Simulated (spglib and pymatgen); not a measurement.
**DyInAu in P-62m**

```cif
data_Au3Dy3In3
_chemical_formula_sum 'Dy3 In3 Au3'
_space_group_name_H-M_alt 'P-62m'
_space_group_IT_number 189
_space_group_name_Hall 'P -6 -2'
_cell_length_a 7.66342
_cell_length_b 7.66342
_cell_length_c 4.01368
_cell_angle_alpha 90.000
_cell_angle_beta 90.000
_cell_angle_gamma 120.000
loop_
_atom_site_label
_atom_site_type_symbol
_atom_site_symmetry_multiplicity
_atom_site_Wyckoff_symbol
_atom_site_fract_x
_atom_site_fract_y
_atom_site_fract_z
_atom_site_occupancy
Dy1 Dy 3 g 0.40607 0.40607 0.50000 1
In1 In 3 f 0.00000 0.25889 0.00000 1
Au1 Au 2 c 0.33333 0.66667 0.00000 1
Au2 Au 1 b 0.00000 0.00000 0.50000 1
```

Q: Do the factor-group analysis of the Γ-point phonons.

A: Point group -6m2, 9 atoms in the primitive cell, 27 modes. Γ = 2A1' + 2A2' + 7E' + A1'' + 4A2'' + 2E''. Acoustic: E' + A2''. IR active: 6E' + 3A2''. Raman active: 2A1' + 6E' + 2E''. Silent: 2A2' + A1''. (Labels as in phonopy's character tables, standard setting.)

The structure is the DFT-relaxed one (GGA, GGA+U or r2SCAN) of Materials Project entry mp-22177. By spglib and pymatgen, symprec 0.01 Å.
